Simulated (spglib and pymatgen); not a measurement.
LiGdS₂: trigonal, a = 3.9549 Å, b = 3.9549 Å, c = 18.5063 Å, α = 90.00°, β = 90.00°, γ = 120.00°.

### Question
Give the spacings of the planes (-2 1 1) and (3 -2 -1) and the angle between them.

### Answer
d(-2 1 1) = 1.966 Å, d(3 -2 -1) = 1.291 Å, angle between normals 168.9°; both lie in the zone [111].

### Question
Compute d for (302) and (3 3 -1) and their interplanar angle.

### Answer
d(302) = 1.133 Å, d(3 3 -1) = 0.659 Å, angle between normals 31.3°; both lie in the zone [-2 3 3].

### Question
Compute d for (001) and (103) and their interplanar angle.

### Answer
d(001) = 18.506 Å, d(103) = 2.994 Å, angle between normals 61.0°; both lie in the zone [010].

Structure: Materials Project mp-1222370, relaxed with DFT. (spglib and pymatgen; tolerance 0.01 Å.)
